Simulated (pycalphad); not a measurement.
Source of the numbers: pycalphad with the COST 507 light-alloy database (1999); pressure 1 atm. No gas phase is included, though pure Zn would boil below 1450 K. The database dates from 1999; later assessments differ in places, in temperatures and in the compounds included. Diffusion is slow at the low end, where real alloys seldom reach equilibrium.

Molar enthalpy of Cu-18.2Zn (at.%) in equilibrium (SER reference):

| T (K) | H (kJ/mol) | phases |
|---|---|---|
| 1450 | 39.63 | LIQUID |
| 1390 | 37.75 | LIQUID |
| 1330 | 35.87 | LIQUID |
| 1310 | 35.25 | LIQUID |
| 1290 | 34.63 | LIQUID |
| 1270 | 27.04 | FCC_A1 + LIQUID |
| 1250 | 21.46 | FCC_A1 |
| 1230 | 20.87 | FCC_A1 |
| 1210 | 20.27 | FCC_A1 |
| 1150 | 18.50 | FCC_A1 |
| 1090 | 16.73 | FCC_A1 |
| 1030 | 14.98 | FCC_A1 |
| 970 | 13.23 | FCC_A1 |
| 910 | 11.50 | FCC_A1 |
| 850 | 9.78 | FCC_A1 |
| 790 | 8.08 | FCC_A1 |
| 730 | 6.39 | FCC_A1 |
| 670 | 4.73 | FCC_A1 |
| 610 | 3.09 | FCC_A1 |
| 550 | 1.48 | FCC_A1 |
| 490 | -0.11 | FCC_A1 |
| 430 | -1.68 | FCC_A1 |
| 370 | -3.21 | FCC_A1 |

Cooling from 1290 K to 1250 K, across the freezing range, releases 13.2 kJ/mol, or 206 J/g. The slope is 31 J/(mol K) in the liquid and 30 J/(mol K) just below the solidus, where it includes any heat of precipitation. Liquidus 1282 K, solidus 1260 K. Changes were sought between steps of 20 K, so a narrower field can be missed.

FCC_A1 is fcc.
